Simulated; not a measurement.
**Unnamed-code run on Y₂Se₃ (P1, 5 atoms in the cell): self-consistent single point**

Method of the run: PBE (plane waves, PAW; the unnamed code).

This input was run:

Input for the unnamed code:
```yaml
# Y2Se3
crystal:
  lattice:
    - [4.57879600, 0.00000000, 0.00000000]
    - [-2.28939800, 3.96535400, 0.00000000]
    - [0.00000000, 0.00000000, 7.13445700]
  atoms:
    - { symbol: Y, position_ang: [-0.08669492, 2.72050249, 1.72997027] }
    - { symbol: Y, position_ang: [2.23704634, 1.35225313, 5.41392562] }
    - { symbol: Se, position_ang: [0.13692660, 0.02443848, -0.02965080] }
    - { symbol: Se, position_ang: [-0.07185734, 2.54141521, 4.60492814] }
    - { symbol: Se, position_ang: [2.36337761, 1.29209474, 2.54974078] }
kpoints:
  mp_grid:
    grid: [6, 6, 3]
hamiltonian:
  xc: pbe
  pseudopotentials:
    kind: paw
scf:
  occupations:
    method: gaussian
    width: 0.1
output:
  forces: true
  eigenvalues: true
  stress: true
```

The program printed (abridged):

```
WARN basis.ecutwfc = 420 eV, the default
WARN dft: RAYON_NUM_THREADS=1 ignored (pool sized by the plan → 1); use --threads N
Pseudopotentials: kind: paw
Pseudopotential: Y, paw, valence charge 11
Pseudopotential: Se, paw, valence charge 16
Crystal: 5 atoms, lattice volume = 129.537 Å³
Basis set: ecut = 420 eV, 2525 PW (Γ), exchange–correlation on 64×64×96 points (8 copies of the dense FFT grid, shifted against one another)
Bands: 42, of which v1, the nominal top of the filled ones, is band 35 counted from 1 (34 counted from 0)
Symmetry: 1 space group operations
Space group: P1 (ITA 1), of the structure as read, at distance tolerance 5.1e-5 Å
k-points: 56 of 108 (time reversal used)
Initial density: superposition of atomic densities (neutral atoms: chi_scale 0, normalization atom), corrected by the library's trained network
Initial wavefunctions: pseudopotential atomic-orbital guess
Eigensolver: davidson
Functional: x = pbe(κ = 0.804, μ = 0.2195149727645171), c = pbe(β = 0.06672455060314922)
SCF iter   1: F=—  HF=-24113.131883 eV  |F-HF|=—  |Δ(HF+E_count)|=         —  Δρ=1.90e-3  dr2=2.87e-3  ethr=1.77e-3  ⟨swp⟩=6.0  Hψ=8885  notcnv=0
all-band conjugate gradients solve this SCF's bands
preconditioner: auto → Resta (q_TF=auto, 2.462 Å⁻¹)
SCF iter   2: F=—  HF=-24113.133355 eV  |F-HF|=—  |Δ(HF+E_count)|=   1.47e-3  Δρ=1.09e-3  dr2=8.98e-4  ethr=4.09e-6  ⟨swp⟩=2.0  Hψ=3471  notcnv=0
SCF iter   3: F=—  HF=-24113.134853 eV  |F-HF|=—  |Δ(HF+E_count)|=   1.50e-3  Δρ=1.61e-4  dr2=4.49e-5  ethr=1.28e-6  ⟨swp⟩=2.2  Hψ=3197  notcnv=0
SCF iter   4: F=—  HF=-24113.134877 eV  |F-HF|=—  |Δ(HF+E_count)|=   2.38e-5  Δρ=6.86e-5  dr2=1.20e-5  ethr=6.41e-8  ⟨swp⟩=2.0  Hψ=4037  notcnv=0
SCF iter   5: F=—  HF=-24113.134888 eV  |F-HF|=—  |Δ(HF+E_count)|=   1.06e-5  Δρ=3.54e-5  dr2=2.97e-6  ethr=1.72e-8  ⟨swp⟩=2.0  Hψ=3915  notcnv=0
SCF iter   6: F=—  HF=-24113.134893 eV  |F-HF|=—  |Δ(HF+E_count)|=   5.18e-6  Δρ=1.03e-5  dr2=2.27e-7  ethr=4.25e-9  ⟨swp⟩=2.0  Hψ=2907  notcnv=0
SCF iter   7: F=-24113.134893 eV  HF=-24113.134893 eV  |F-HF|=9.31e-9  |Δ(HF+E_count)|=   3.93e-7  Δρ=2.79e-6  dr2=1.54e-8  ethr=1.43e-10  ⟨swp⟩=8.1  Hψ=9044  notcnv=0
SCF 1 converged in 7 iterations: F = -24113.134893 eV  dr2 = 1.54e-8
SCF converged after 7 iterations
Free energy (F): -24113.134893 eV
Harris-Foulkes:  -24113.134893 eV  (|F-HF|=9.31e-9)
Internal energy: -24113.134893 eV  (E = F + TS)
E sigma→0 (E₀):  -24113.134893 eV
Fermi energy:    9.972090 eV
--- Per-component energies (eV) ---
  E_band       = -1305.651198
  E_kinetic    = 972.770282
  E_local      = -8652.928947  (includes V_loc(G=0)·N_el)
  E_nonlocal   = -1690.965993
  E_hartree    = 4105.182384
  E_xc         = -664.779245
  E_vxc        = -699.946021  (∫ρ·V_xc dr)
  E_paw        = -11382.136627  (= ΣΔE_a)
  E_vpaw       = 555.057472  (= ΣTr[D̂ρ^β])
  E_aug_tail   = -0.001779  (compensation charges beyond the density's cutoff)
  E_ewald      = -6800.274969
  E_smearing   = -0.000000  (= −TS)
  E_closure    = 0.000000  (closes the sum)
  Σ components = -24113.134893   (vs F -24113.134893, Δ=0.00e0)
--- Forces (eV/Å), atoms counted from 1 ---
  atom   1  Y      0.73327121    -0.57382548    -0.40441205
  atom   2  Y     -0.14855553    -0.57124004     0.31527557
  atom   3  Se    -0.31504708    -0.14219449     0.18345829
  atom   4  Se     0.52894818     0.83171404    -0.03679320
  atom   5  Se    -0.79861706     0.45553603    -0.05753043
  max |Σ_I F_I| component: 9.94e-6 eV/Å
--- Stress (GPa, compression-positive) ---
        3.764201       2.019049      -0.725363
        2.019048       2.504061      -0.097730
       -0.725363      -0.097730       4.492180
  P = ⅓ Tr σ = 3.5868 GPa (35.868 kbar)
  The stress holds the Pulay correction. Without it, at fixed plane waves, as pw.x and ABINIT print it: P = 3.5802 GPa
--- Band table (eV; the first three rows and the last of 56) ---
  k-point 0: bands = ["-37.4472", "-37.4468", "-37.4240", "-37.4233", "-37.4136", "-37.2993", "-37.2982", "-37.2973", "-37.2930", "-37.2926", "-37.2605", "-37.2581", "-37.2546", "-37.2522", "-37.2486", "-33.3265", "-33.2846", "-13.4124", "-13.3242", [...]
  k-point 1: bands = ["-37.4472", "-37.4468", "-37.4240", "-37.4233", "-37.4136", "-37.2993", "-37.2982", "-37.2973", "-37.2930", "-37.2926", "-37.2605", "-37.2581", "-37.2546", "-37.2522", "-37.2486", "-33.3264", "-33.2847", "-13.3918", "-13.3279", [...]
  k-point 2: bands = ["-37.4472", "-37.4467", "-37.4240", "-37.4233", "-37.4136", "-37.2993", "-37.2983", "-37.2973", "-37.2930", "-37.2926", "-37.2605", "-37.2581", "-37.2546", "-37.2522", "-37.2486", "-33.3258", "-33.2840", "-13.4047", "-13.3427", [...]
  k-point 55: bands = ["-37.4472", "-37.4467", "-37.4240", "-37.4234", "-37.4136", "-37.2995", "-37.2982", "-37.2972", "-37.2930", "-37.2926", "-37.2608", "-37.2580", "-37.2545", "-37.2523", "-37.2486", "-33.3239", "-33.2819", "-13.4125", [...]
```

The run converged in 7 iterations.

The starting cell was generated: these elements placed on a structure prototype, without a prior relaxation; it need not be a known phase or ordering of this composition. Its atoms were displaced at random. With a pressure of about 4 GPa the cell is away from its equilibrium volume at this level. Forces in this geometry exceed 1 eV/Å. The unnamed code's pressure includes its estimate of the finite-basis (Pulay) stress.
